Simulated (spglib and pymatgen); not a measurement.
Simulated powder pattern, Cu Kα1, λ = 1.54056 Å (kinematic, ideal powder, no thermal factors, no anomalous dispersion; the 14 strongest lines at most, above 1 %, up to 2θ = 90°):

```tsv
2θ (°)	I/Imax (%)
31.22	100
38.48	5.7
44.73	31
55.56	39
65.12	19
73.98	17
78.25	1.6
82.46	6.3
```

Question: Which structure gives this pattern?
(A) Li4MoO5, I4 (No. 79), a = b = 6.4581 Å, c = 4.1996 Å, α = β = γ = 90.00°
(B) BaTiO3, Amm2 (No. 38), a = 3.9833 Å, b = 5.7252 Å, c = 5.7507 Å, α = β = γ = 90.00°
(C) BaMoO3, Pm-3m (No. 221), a = b = c = 4.0484 Å, α = β = γ = 90.00°
(D) Mo(BrO)2, Cc (No. 9), a = 15.8244 Å, b = 3.9281 Å, c = 7.7034 Å, α = γ = 90.00°, β = 103.91°

Answer: C, BaMoO3, Pm-3m (No. 221), a = b = c = 4.0484 Å, α = β = γ = 90.00°

Other candidates: Mo(BrO)2, DFT-relaxed, Materials Project mp-1080460; Li4MoO5, DFT-relaxed, Materials Project mp-675020; BaTiO3, DFT-relaxed, Materials Project mp-5777.

Coordinates from mp-19322 of the Materials Project (computed, not measured). Worked out with spglib and pymatgen to 0.01 Å.
